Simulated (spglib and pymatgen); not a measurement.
**Tm$_{3}$(P$_{3}$Pd$_{10}$)$_{2}$: one structure**

An unreduced description of a crystal follows.

```xyz
29
Lattice="3.4186 -2.9011 7.3308 2.0576 -8.3058 0.7900 13.7304 -13.5839 8.3675" Properties=species:S:1:pos:R:3 pbc="T T T"
P     11.2255   -15.3816    11.0150
P      8.4513    -9.9213     6.7814
P     16.2173   -20.8800    11.5477
P     15.1340   -16.5072    11.1318
P      9.4257   -13.8542     7.1555
P     17.8361   -22.2537    15.0190
Pd     7.8400   -12.2377     6.1497
Pd    11.5412   -16.9984     9.3133
Pd    15.2808   -18.7364    11.9182
Pd    16.1993   -20.6861    14.0177
Pd     5.7452   -11.4134     4.1534
Pd    11.9048   -13.0847    11.6486
Pd    13.5085   -14.8950    10.1844
Pd     4.0726    -8.9125     4.1860
Pd     4.3972    -5.9723     3.6358
Pd     6.1674    -9.7369     6.1823
Pd     5.4577    -6.8722     5.9098
Pd    14.8114   -20.6004     9.6623
Pd     7.9847   -13.3139     8.9558
Pd    14.1017   -17.7358     9.3898
Pd     7.3464   -10.7375     8.7107
Pd    15.0991   -16.2449    13.5952
Pd    10.3622   -15.9978     6.7849
Pd    10.8316   -14.1338     9.0408
Pd    10.0769   -11.5334     7.7287
Pd    12.8622   -16.9492    12.0162
Tm    10.0694   -11.2688    10.5301
Tm    16.9346   -18.0607    14.7138
Tm     6.6367    -7.8728     8.4382
```

What is the symmetry of this crystal? Give space group, standard cell and sites.

Cubic, point group m-3m, Pearson symbol cF116; the primitive cell holds 29 atoms. Sites, in one of the equivalent choices of origin:

Space group Fm-3m (No. 225); a = b = c = 12.1527 Å, α = β = γ = 90.00°

```tsv
atom	site	symmetry	x	y	z
Tm	8c	-43m	0.2500	0.2500	0.2500
Tm	4b	m-3m	0.5000	0.5000	0.5000
P	24e	4m.m	0.0000	0.0000	0.2368
Pd	32f	.3m	0.1163	0.1163	0.1163
Pd	48i	m.m2	0.1724	0.1724	0.5000
```

Structure: Materials Project mp-1208086, relaxed with DFT. By spglib and pymatgen, symprec 0.01 Å.
